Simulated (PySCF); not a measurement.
Gas-phase reaction: 3 HBr + SiCl2 ⇌ SiHBr3 + 2 HCl

Energies from PySCF, thermal terms from the rigid-rotor harmonic-oscillator model, ideal gas at 1 bar. The comparison is the NASA 1993 polynomial table, which mixes measured and estimated data. † marks an energy on the PBE0/def2-TZVP geometry and frequencies; other levels use their own. MP2 freezes the core. 6-31G* has spherical d functions here. All species are closed-shell singlets. B3LYP is the form with VWN-RPA correlation. Br: all electrons, no relativistic terms. MP2 isn't extrapolated to the basis-set limit; its ΔH°(298 K) is -216.1 kJ in def2-SVP and -233.6 kJ in def2-TZVPP. The harmonic model lacks anharmonicity and excited electronic states, which grow with temperature; levels with a mode under 35 cm⁻¹ are left out. Soft modes under 120 cm⁻¹ make the harmonic entropy rough for SiHBr3. The table's entry may be an old estimate for SiCl2, SiHBr3 (not checked at source).

| level | ΔH°(298 K), kJ | minus table | ΔG°(600 K), kJ |
|---|---|---|---|
| table | -209.6 | - | -116.6 |
| B3LYP/6-31G* | -179.2 | 30.4 | -87.0 |
| HF/6-31G* | -200.1 | 9.5 | -106.4 |
| M06-2X/def2-TZVP† | -211.5 | -1.9 | -119.5 |
| MP2/def2-SVP† | -216.1 | -6.5 | -124.1 |
| PBE0/def2-QZVP† | -215.3 | -5.7 | -123.4 |
| PBE0/def2-TZVP | -214.1 | -4.5 | -122.1 |
| LDA/def2-TZVP† | -220.6 | -11.0 | -128.7 |
